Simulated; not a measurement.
System: C₂H₂ClF₃ (charge 0, singlet). SMILES: FC(F)(F)CCl
Geometry from a B3LYP-D3(BJ)/def2-TZVP optimisation:
```
C
F 1 1.3404
F 1 1.3404 2 107.98
F 1 1.3512 2 107.61 3 -115.90
C 1 1.5161 2 112.41 3 124.57
H 5 1.0865 1 108.64 2 59.01
H 5 1.0865 6 110.20 1 -118.91
Cl 5 1.7801 6 108.69 7 -119.02
```

Cost and difference of B3LYP with the program in habitual basis sets for the atomisation energy (kcal/mol). Set-up: valence correlation only; no dispersion term unless named; non-relativistic; UHF or UKS for open shells; spin-orbit terms left out; atomisation electronic, to ground-state atoms; LANL2DZ with its own core potentials from Na on; 6-311+G** with 5d, 6d on Na to Ar; six Cartesian d functions in 6-31G* and its kin unless marked 5d. Basis-set limits of correlation are two-point, X^-3; Hartree-Fock from the larger set. [CCSD(T)-MP2]/basis is that difference in the basis named. Ab initio and DFT rows: single points at B3LYP-D3(BJ) geometries. Costs are core time of energy and forces over that of the cheapest set, on one shared machine, to one figure and rough; under a factor of 2 they don't order.

Coupled cluster is a level with limits of its own, used here on species with T1 under 0.025 (0.045 for open shells) and stable references: RI-MP2/CBS(aug-cc-pV(T+d)Z,aug-cc-pV(Q+d)Z)+[CCSD(T)-MP2]/aug-cc-pV(T+d)Z.

Value to compare with: 734.0 kcal/mol.

```csv
level,relative cost,atomisation energy (kcal/mol),difference
B3LYP/STO-3G,1×,771.7,37.7
B3LYP/3-21G,2×,699.8,-34.2
B3LYP/LANL2DZ,2×,646.3,-87.7
B3LYP/6-31G,3×,667.9,-66.1
B3LYP/cc-pVDZ,3×,715.0,-19.0
B3LYP/6-31G*,3×,730.2,-3.8
B3LYP/def2-SVP,3×,735.9,1.9
B3LYP/6-31G**,3×,731.9,-2.1
B3LYP/6-311+G**,5×,708.9,-25.1
B3LYP/6-31+G*,6×,711.4,-22.6
```

The dearest set gives -22.6 kcal/mol. A small set can land close by cancelling terms.
